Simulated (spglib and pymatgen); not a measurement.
This cell was written in a non-standard basis with a shifted origin.

```cif
data_LaNaO8W2
_chemical_formula_sum 'La1 Na1 O8 W2'
_space_group_name_H-M_alt 'P 1'
_space_group_IT_number 1
_cell_length_a 5.36329
_cell_length_b 10.25578
_cell_length_c 12.72163
_cell_angle_alpha 32.787
_cell_angle_beta 114.935
_cell_angle_gamma 141.668
loop_
_space_group_symop_operation_xyz
  'x, y, z'
loop_
_atom_site_label
_atom_site_type_symbol
_atom_site_fract_x
_atom_site_fract_y
_atom_site_fract_z
_atom_site_occupancy
La1 La 0.80989 0.35094 0.66159 1
Na1 Na 0.05989 0.35094 0.41159 1
O1 O 0.26449 0.82154 0.76358 1
O2 O 0.59818 0.87482 0.31557 1
O3 O 0.41448 0.05752 0.97101 1
O4 O 0.45893 0.65396 0.09416 1
O5 O 0.32901 0.04792 0.39718 1
O6 O 0.85344 0.82706 0.83945 1
O7 O 0.02987 0.88034 0.23418 1
O8 O 0.53072 0.64436 0.67759 1
W1 W 0.55989 0.35094 0.91159 1
W2 W 0.30989 0.35094 0.16159 1
```

Problem. Determine the space group and list the independent atoms.

Solution. Tetragonal, point group -4, Pearson symbol tI24; the primitive cell holds 12 atoms. Sites, in one of the equivalent choices of origin:

Space group I-4 (No. 82); a = b = 5.3633 Å, c = 11.5358 Å, α = β = γ = 90.00°

```json
[
 {"atom": "Na", "site": "2a", "symmetry": "-4..", "x": "0.0000", "y": "0.0000", "z": "0.0000"},
 {"atom": "La", "site": "2d", "symmetry": "-4..", "x": "0.5000", "y": "0.0000", "z": "0.2500"},
 {"atom": "W", "site": "2c", "symmetry": "-4..", "x": "0.0000", "y": "0.5000", "z": "0.2500"},
 {"atom": "W", "site": "2b", "symmetry": "-4..", "x": "0.0000", "y": "0.0000", "z": "0.5000"},
 {"atom": "O", "site": "8g", "symmetry": "1", "x": "0.2381", "y": "0.3485", "z": "0.3341"},
 {"atom": "O", "site": "8g", "symmetry": "1", "x": "0.3533", "y": "0.2647", "z": "0.0873"}
]
```

Coordinates from mp-1220735 of the Materials Project (computed, not measured). Analysis: spglib and pymatgen, 0.01 Å.
